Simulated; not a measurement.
# Structural relaxation of random alloy of the MnP-type NiSi-NiGe line, x = 0.75 (64 atoms), part 3 of 3

How does random alloy of the MnP-type NiSi-NiGe line, x = 0.75 (64 atoms) relax, and what do bonds, charges and levels look like afterwards?

Kohn-Sham DFT, PBE, PAW (set soft_2), plane waves.

The cell: 32 Ni, 8 Si and 24 Ge. The host structure and its lattice constant were typed by rule, without a check against the phase diagram. The main run has no spin polarisation.

So far. Step 3 (Cell and atoms relaxed): The relaxation changed the energy by -20.1 meV/atom, and atoms moved by 0.081 Å r.m.s., 0.17 Å at most. Step 6 (K-mesh 3×4×3): Forces differ from those of the single point at the relaxed geometry by 9.2 meV/Å r.m.s.; the energy by +4.7 meV/atom and the pressure by +0.081 GPa. It took 9.2 s and 10 cycles; the reference's time can't be set against it, since the two runs asked for unlike analyses.

**7. Functional r2SCAN (500 eV)**

The meta-GGA r2SCAN uses the kinetic energy density as well as the density and its gradient. Besides, the cutoff goes from 420 to 500 eV.

This step: Kohn-Sham DFT, r2SCAN, PAW (set soft_2), plane waves.

The input, input.yaml:

```yaml
crystal:
  lattice:
    - [10.80211, 0.00021, 0.00133]
    - [0.00013, 6.77515, 0.00083]
    - [0.00144, 0.0014, 11.6758]
  atoms:
    [... the 64 atom lines of step 5 ...]
kpoints:
  mp_grid: { grid: [2, 3, 2] }
hamiltonian:
  xc: r2scan
scf:
  occupations: { method: fermi_dirac, width: 0.1 }
output:
  forces: true
  stress: true
  populations: true
  dos:
    method: { smearing: { sigma: 0.08 } }
    de: 0.05
    projected: { site_lists: { Ge: [Ge], Ni: [Ni], Si: [Si] } }
  eigenvalues: true
```

Started as:

```sh
dft run input.yaml --threads 11 --pin off --max-ram 102400MiB --backend cuda --events-out ev --progress --plain --runs-dir out
```

Numbers of over 12 decimals in the logs are rounded to 6 here.

The log of the run:

```text
[...]
GPU FFT provider: cuFFT
GPU libraries: cuBLAS 13.8.2, cuFFT 12.4.0, cuSOLVER 12.3.4
Crystal: 64 atoms, lattice volume = 854.504 Å³
Basis set: ecut = 500 eV, 21681 PW (Γ), exchange–correlation on 320×200×360 points (64 copies of the dense FFT grid, shifted against one another)
Bands: 567, of which v1, the nominal top of the filled ones, is band 472 counted from 1 (471 counted from 0)
Symmetry: 1 space group operations
[...]
k-points: 8 of 12 (time reversal used)
[...]
GPU buffer pool allocated for 360000 grid points (all kernels)
[...]
SCF iter   1: F=—  HF=-295449.621809 eV  |F-HF|=—  |Δ(HF+E_count)|=         —  Δρ=2.57e-2  dr2=4.42e0  dr2_τ=1.53e0  ethr=1.77e-3  ⟨swp⟩=5.0  Hψ=15460  notcnv=0  defer=189
[...]
SCF iter  19: F=—  HF=-295451.409723 eV  |F-HF|=—  |Δ(HF+E_count)|=   5.59e-9  Δρ=3.38e-6  dr2=1.00e-7  dr2_τ=3.23e-10  ethr=1.06e-11  ⟨swp⟩=9.8  Hψ=19578  notcnv=0
SCF iter  20: F=-295451.409723 eV  HF=-295451.409723 eV  |F-HF|=2.58e-8  |Δ(HF+E_count)|=   1.28e-9  Δρ=1.31e-6  dr2=3.22e-8  dr2_τ=4.56e-11  ethr=1.06e-11  ⟨swp⟩=3.5  Hψ=12619  notcnv=0
SCF 1 converged in 20 iterations: F = -295451.409723 eV  dr2 = 3.22e-8
[...]
SCF converged after 20 iterations
Free energy (F): -295451.409723 eV
[...]
Internal energy: -295450.938946 eV  (E = F + TS)
E sigma→0 (E₀):  -295451.174334 eV
Entropy (-TS):   -0.470777 eV (-7.356 meV/atom)
Fermi energy:    14.822988 eV
[...]
Σ components = -295451.409723   (vs F -295451.409723, Δ=0.00e0)
--- Forces (eV/Å), atoms counted from 1 ---
  atom   1  Ni    -0.07035720     0.01809110     0.07975606
  atom   2  Ni     0.08029812     0.03947771     0.09325965
  atom   3  Ni     0.08173224    -0.00553048    -0.07973179
  atom   4  Ni    -0.05331788     0.02419589    -0.07685026
[...]
atom  64  Ge     0.00069331     0.00780543     0.05101946
  max |Σ_I F_I| component: 2.37e-6 eV/Å
--- Stress (GPa, compression-positive) ---
       -5.510816      -0.002374      -0.004682
       -0.002374      -4.570228       0.000364
       -0.004682       0.000364      -4.742636
  P = ⅓ Tr σ = -4.9412 GPa (-49.412 kbar)
--- Band table (eV; the first three rows and the last of 8) ---
[...]
--- Löwdin populations: 64 sites ---
  site symbol       q [e]
     0     Ni     17.4758
     1     Ni     17.4744
     2     Ni     17.4759
[...]
63     Ge     14.3677
  spilling = 0.006546 (of n_electrons = 944.000000)
```

Run time: 8.5 s. Hardware: 1 × NVIDIA H100 80GB HBM3 with 11 threads of AMD EPYC 7R13 (Zen 3), shared host; peak memory 3.1 GiB; 34 s of CPU time.

That memory is the host's; the program planned up to 38.3 GiB on the GPU.

Geometry and reference: those of the single point at the relaxed geometry.

Forces differ from those of the single point at the relaxed geometry by 56 meV/Å r.m.s.; the pressure by -5.0 GPa.

**8. Functional PBEsol**

PBEsol restores the gradient expansion of exchange for slowly varying densities and usually gives shorter bonds in solids than PBE.

This step: Kohn-Sham DFT, PBEsol, PAW (set soft_2), plane waves.

Changes to input.yaml since step 7:

```diff
@@ -10,3 +10,3 @@
 hamiltonian:
-  xc: r2scan
+  xc: pbesol
 scf:
```

The log of the run:

```text
[...]
GPU FFT provider: cuFFT
GPU libraries: cuBLAS 13.8.2, cuFFT 12.4.0, cuSOLVER 12.3.4
Crystal: 64 atoms, lattice volume = 854.504 Å³
Basis set: ecut = 420 eV, 16717 PW (Γ), exchange–correlation on 150×96×160 points (8 copies of the dense FFT grid, shifted against one another)
Bands: 567, of which v1, the nominal top of the filled ones, is band 472 counted from 1 (471 counted from 0)
Symmetry: 1 space group operations
[...]
k-points: 8 of 12 (time reversal used)
[...]
GPU buffer pool allocated for 288000 grid points (all kernels)
[...]
SCF iter   1: F=—  HF=-292841.864276 eV  |F-HF|=—  |Δ(HF+E_count)|=         —  Δρ=1.78e-2  dr2=1.58e0  ethr=1.77e-3  ⟨swp⟩=5.0  Hψ=15367  notcnv=0  defer=167
[...]
SCF iter   9: F=—  HF=-292841.645318 eV  |F-HF|=—  |Δ(HF+E_count)|=   2.70e-7  Δρ=6.47e-6  dr2=6.20e-7  ethr=2.58e-10  ⟨swp⟩=2.0  Hψ=5652  notcnv=0  defer=425
SCF iter  10: F=-292841.645318 eV  HF=-292841.645318 eV  |F-HF|=6.90e-8  |Δ(HF+E_count)|=   5.52e-8  Δρ=2.49e-6  dr2=6.62e-8  ethr=1.06e-11  ⟨swp⟩=8.4  Hψ=20956  notcnv=0
SCF 1 converged in 10 iterations: F = -292841.645318 eV  dr2 = 6.62e-8
[...]
SCF converged after 10 iterations
Free energy (F): -292841.645318 eV
[...]
Internal energy: -292841.131159 eV  (E = F + TS)
E sigma→0 (E₀):  -292841.388239 eV
Entropy (-TS):   -0.514158 eV (-8.034 meV/atom)
Fermi energy:    14.797726 eV
[...]
Σ components = -292841.645318   (vs F -292841.645318, Δ=0.00e0)
--- Forces (eV/Å), atoms counted from 1 ---
  atom   1  Ni    -0.03331329     0.00904289     0.00381513
  atom   2  Ni     0.02595367     0.02246164     0.01776768
  atom   3  Ni     0.02637347    -0.00429058    -0.01097587
  atom   4  Ni     0.00420471     0.01180024    -0.01482012
[...]
atom  64  Ge     0.04418930    -0.00041659    -0.00558066
  max |Σ_I F_I| component: 2.73e-5 eV/Å
--- Stress (GPa, compression-positive) ---
       -6.605326      -0.001386      -0.003034
       -0.001386      -6.251357       0.000184
       -0.003034       0.000184      -6.467245
  P = ⅓ Tr σ = -6.4413 GPa (-64.413 kbar)
--- Band table (eV; the first three rows and the last of 8) ---
[...]
--- Löwdin populations: 64 sites ---
  site symbol       q [e]
     0     Ni     17.4788
     1     Ni     17.4774
     2     Ni     17.4791
[...]
63     Ge     14.3596
  spilling = 0.006653 (of n_electrons = 944.000000)
```

Run time: 5 s. Hardware: 1 × NVIDIA H100 80GB HBM3 with 11 threads; peak memory 2.7 GiB; 18 s of CPU time.

That memory is the host's; the program planned up to 36.4 GiB on the GPU.

Geometry and reference: those of the single point at the relaxed geometry.

Forces differ from those of the single point at the relaxed geometry by 27 meV/Å r.m.s.; the pressure by -6.5 GPa.

**9. Cost against change**

Each row is set against the single point at the relaxed geometry (Kohn-Sham DFT, PBE, PAW (set soft_2), plane waves; r.m.s. force component 0.00148 eV/Å). Energies are set beside the reference only for runs with its functional, potentials and electron count. Times are for 1 × NVIDIA H100 80GB HBM3 with 11 threads of AMD EPYC 7R13 (Zen 3), shared host. The reference's time includes grids, which some other runs skip.

```
                       run  Δ force, r.m.s. (meV/Å)  Δ energy (meV/atom)  Δ pressure (GPa)  cycles   time  host memory (GiB)  planned on the GPU (GiB)
                 reference                        -                    -                 -      10    6 s                2.7                        36
              k-mesh 3×4×3                     9.22                 4.68            0.0806      10  9.2 s                3.1                        44
functional r2SCAN (500 eV)                     55.7                    -             -4.95      20  8.5 s                3.1                        38
         functional PBEsol                     27.1                    -             -6.45      10    5 s                2.7                        36
```

**10. Outcome**

```yaml
energy_change_in_the_relaxation: -20.11 meV/atom
r_m_s_displacement: 0.081 Å
largest_displacement: 0.168 Å
free_energy_per_atom: -4610.3109 eV/atom
density: 7.474 g/cm³
pressure: 0.01327 GPa
r_m_s_force_component: 0.00148 eV/Å
wall_time_of_the_6_dft_runs: 45 s
```

**Reading.** Relaxation lowers the energy by 20.1 meV/atom and moves atoms by 0.081 Å r.m.s.; the r.m.s. force component goes from 0.35 to 0.0015 eV/Å. Displacements are taken in the final cell, so they leave out its strain. The cell grew by 0.1 % in volume. First to last step the energy falls by 1.287 eV, across changes of basis; the largest move, 0.17 Å, is that of Ni2. Levels near the Fermi energy are neither full nor empty under the smearing, so no gap is quoted.

Among the changes of functional, dispersion, potentials or spin set against this reference, functional r2SCAN (500 eV) moves the forces most, by 56 meV/Å r.m.s.

[Logs are printed without paths, hosts, clocks, repeated set-up lines and the standing remarks that a program may print on its own settings, such as how far it seeks lower states.]

[Hosts, paths, dates, database ids (printed as entryN), source tags and the programs' standing remarks are cut or masked in the printed files.]
